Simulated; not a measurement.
# Phonons of CaBPt in the AlB2 type, part 3 of 3

The plan: relax CaBPt in the AlB2 type, check its phonons, and, if the lattice is stable, compute its Eliashberg function and ρ(T).

DFT PBEsol, scalar-relativistic, plane waves, PAW; PAW set soft_1.

So far, highest frequency, solved or plainly interpolated (cm⁻¹): step 5 (lattice stability: q 2×2×2, k 6×6×4) 473; step 6 (k-mesh 9×9×6, q mesh 3×3×2) 554. Also lowest on path (cm⁻¹): step 5 -162; step 6 -84.9. The relaxed cell has a = 3.644, c = 4.425 Å (conventional setting).

The structure was built from a prototype and need not be the compound's stable phase.

### 7. Electron–phonon run: q 3×3×2, k 9×9×6, scattering 12×12×8

Phonons, couplings and the Boltzmann equation in one run.

Contents of input.yaml:

```yaml
crystal:
  lattice:
    - [3.6438737624, 2.5282e-06, 0.0]
    - [-1.8219390707, 3.1556859824, 0.0]
    - [0.0, 0.0, 4.4248122887]
  atoms:
    - { symbol: Ca, position: [0.0, 0.0, 0.0] }
    - { symbol: B, position: [0.3333333333, 0.6666666667, 0.5] }
    - { symbol: Pt, position: [0.6666666667, 0.3333333333, 0.5] }
kpoints:
  mp_grid: { grid: [9, 9, 6] }
hamiltonian:
  xc: pbesol
  pseudopotentials: { kind: paw, paw: { folder: soft_1 }, xc_functional: pbe }
scf:
  occupations: { method: methfessel_paxton, width: 0.2 }
output:
  eigenvalues: true
phonons:
  method: dfpt
  qmesh: [3, 3, 2]
  temperatures: { t_max: 1000, t_step: 50 }
  qpath:
    path:
      - [[0.0, 0.0, 0.0], [0.5, 0.0, 0.0], [0.33333333, 0.33333333, 0.0], [0.0, 0.0, 0.0], [0.0, 0.0, 0.5], [0.5, 0.0, 0.5], [0.33333333, 0.33333333, 0.5], [0.0, 0.0, 0.5]]
      - [[0.5, 0.0, 0.5], [0.5, 0.0, 0.0]]
      - [[0.33333333, 0.33333333, 0.5], [0.33333333, 0.33333333, 0.0]]
    npoints: 10
  electrical_resistivity:
    mesh: [12, 12, 8]
    temperatures: [20.0, 50.0, 77.0, 100.0, 150.0, 200.0, 300.0, 400.0, 600.0, 800.0]
```

The run is started by

```sh
> dft run input.yaml --threads 4 --pin off --max-ram 12288MiB --backend cpu --events-out ev --progress --plain --runs-dir out
```

The program printed:

```text
[the first part of the log is left out]
  E_vxc        = -467.421346  (∫ρ·V_xc dr)
  E_paw        = -10265.332791  (= ΣΔE_a)
  E_vpaw       = -397.359242  (= ΣTr[D̂ρ^β])
  E_aug_tail   = 0.001111  (compensation charges beyond the density's cutoff)
  E_ewald      = -3030.676656
  E_core_change = 0.420537  (= ΣΔE_core)
  E_smearing   = -0.002066  (= −TS)
  E_closure    = 0.000000  (closes the sum)
  Σ components = -14333.413548   (vs F -14333.413548, Δ=0.00e0)
--- Band table (eV; the first three rows and the last of 48) ---
  k-point 0: bands = ["-86.6090", "-40.8127", "-40.8127", "-40.5196", "-27.8431", "-8.9333", "-8.8924", "-8.8924", "2.5976", "6.8063", "6.8063", "8.0025", "9.2747", "9.2747", "11.3717", "14.5114", "15.3745", "15.3745", "17.3594", "17.3594"]
  k-point 1: bands = ["-86.6090", "-40.8126", "-40.8126", "-40.5198", "-27.8424", "-8.9491", "-8.8921", "-8.8921", "2.7248", "6.7908", "6.7908", "8.0886", "9.2512", "9.2512", "10.8424", "14.7793", "15.5170", "15.5170", "17.4229", "17.4229"]
  k-point 2: bands = ["-86.6090", "-40.8126", "-40.8126", "-40.5201", "-27.8409", "-8.9802", "-8.8915", "-8.8915", "3.0000", "6.7615", "6.7615", "8.3013", "9.1998", "9.1998", "9.9217", "15.1388", "15.9608", "15.9608", "17.3753", "17.3753"]
  k-point 47: bands = ["-86.6087", "-40.8236", "-40.8235", "-40.5183", "-27.8124", "-9.0689", "-9.0603", "-8.9187", "5.0533", "7.6701", "7.7785", "8.4729", "8.5591", "9.3852", "10.5889", "11.2988", "13.1591", "13.4030", "17.5386", "17.9347"]
--- Phonons (Γ-DFPT): 6 representative perturbations + reference (Σ response iterations 24) ---
  ASR residual: 3.967e-5 → 0.000e0 eV/Å²; symmetrization residual: 3.920e-7 eV/Å²
  ASR residual per site (eV/Å²): 3.97e-5 1.18e-5 2.60e-5
  Γ frequencies (cm⁻¹): 0.00 0.00 0.00 141.74 141.74 191.20 287.32 455.10 455.10
--- Phonons (arbitrary-q DFPT): 6 irreducible q on the 3×3×2 mesh ---
  q = [0.0000, 0.0000, 0.0000] (star 1, of the zone-centre solve; hermiticity 8.98e-8, symmetrization 5.91e-9): -0.00 -0.00 0.00 141.74 141.74 191.20 287.32 455.10 455.10
  q = [0.0000, 0.0000, -0.5000] (star 1, 6 solved perturbations in 636 linear systems a pass and spin channel, the states on 164 of 486 k-point pairs; hermiticity 1.40e-8, symmetrization 6.87e-9): 58.47 58.47 103.11 119.13 119.13 182.47 270.76 444.67 444.67
  q = [0.0000, 0.3333, 0.0000] (star 6, 9 solved perturbations in 2484 linear systems a pass and spin channel, the states on 324 of 486 k-point pairs; hermiticity 5.32e-8, symmetrization 5.69e-9): 42.56 70.71 112.52 152.67 179.90 206.83 249.55 493.53 541.23
  q = [0.0000, 0.3333, -0.5000] (star 6, 9 solved perturbations in 2484 linear systems a pass and spin channel, the states on 324 of 486 k-point pairs; hermiticity 5.73e-8, symmetrization 4.38e-9): 59.77 88.20 94.59 153.52 192.34 200.12 260.59 494.80 545.69
  q = [0.3333, 0.3333, 0.0000] (star 2, 6 solved perturbations in 1200 linear systems a pass and spin channel, the states on 324 of 486 k-point pairs; hermiticity 1.75e-8, symmetrization 5.46e-9): -66.04 85.09 124.41 139.16 184.89 203.19 204.37 410.39 528.60
  q = [0.3333, 0.3333, -0.5000] (star 2, 6 solved perturbations in 1200 linear systems a pass and spin channel, the states on 324 of 486 k-point pairs; hermiticity 3.62e-8, symmetrization 3.65e-9): -84.87 82.37 136.17 174.45 185.58 186.42 204.76 410.89 546.30
  sum rule: each row above includes the acoustic sum rule's correction from the zone centre's row sums; it moved no ω² by more than (0.55 cm⁻¹)²
  mesh force constants: q→R imaginary residual 0.00e0; ASR residual 3.967e-5 → 0.000e0 eV/Å²; symmetrization residual 1.066e-14 eV/Å²
  interpolated dispersion: 93 rows × 9 modes
  density of states and harmonic sums: on the 21×21×14 q-mesh, interpolated from the force constants of a 3×3×2 supercell (no non-analytic term)
  largest difference from the sums on the solved wave vectors: F 3.99e-2 eV, S 4.68e-5 and C_V 7.26e-6 eV/K
  zero-point energy: 0.123586 eV/cell   skipped modes (ω ≤ 0): 125, of them read as no rigid motion or as one in doubt: 122 (3.087e-1 modes/cell left out, lowest -84.87 cm⁻¹)   left out of the sums: 3.44e-2 of the cell's modes: C_V's classical limit lies that fraction below 3 k_B per atom; for a crystal, a wire or a layer, F and S can be off by more, and a phonons.interpolated_qmesh denser along its periods is the remedy for the sampling
Error: electrical resistivity: the mode of lowest frequency at the wavevector [0.3333, 0.3333, -0.5000] is imaginary, -84.87 cm⁻¹ (written negative): the force constants describe an unstable lattice; relax the structure, enlarge phonons.supercell (under dfpt, kpoints.mp_grid), or, with a block electrical_resistivity or superconductivity, name a file of force constants under which the crystal is stable (phonons.electron_phonon_force_constants)
The harmonic force constants that this run solved are whole in <dir>
```

Elapsed: 3.3 min, on 4 threads of Arm Neoverse V2, shared host; peak memory 1.1 GiB.

The run ended with an error.

The program's message: “electrical resistivity: the mode of lowest frequency at the wavevector [0.3333, 0.3333, -0.5000] is imaginary, -84.87 cm⁻¹ (written negative): the force constants describe an unstable lattice; relax t …”

The run stops because a mode is imaginary on the scattering mesh, where no scattering rate is defined; denser k meshes, other smearings and, between solved wavevectors, finer q meshes show whether the instability is real.

### 8. Summary of results

| Quantity | Value |
| --- | --- |
| phonon run of the rows without a label of their own | PBEsol, q 3×3×2, k 9×9×6 |
| softest mode on the q mesh | -84.9 cm⁻¹ at q = (-0.333, -0.333, 0.5) |
| highest frequency, solved or plainly interpolated | 554 cm⁻¹ |

The lattice is dynamically unstable at this level: a mode at q = (-0.333, -0.333, 0.5) is imaginary, 84.9i cm⁻¹, so no harmonic coupling constant or resistivity is defined for this structure. These meshes are coarse, and single modes of a metal can move by tens of cm⁻¹ with the k mesh. The coarser mesh found an imaginary mode at another wavevector, which this mesh lacks. Spin–orbit coupling, left out here, matters for Pt. The phonon runs are not spin-polarised. The PAW files were made for PBE; under other functionals the run regenerates their frozen core. The structure was built by hand as an ordered model, and its stability against other phases was not tested.

[Logs are printed without paths, hosts, clocks, repeated set-up lines and the standing remarks that a program may print on its own settings, such as how far it seeks lower states.]

[Hosts, paths, dates, database ids (printed as entryN), source tags and the programs' standing remarks are cut or masked in the printed files.]
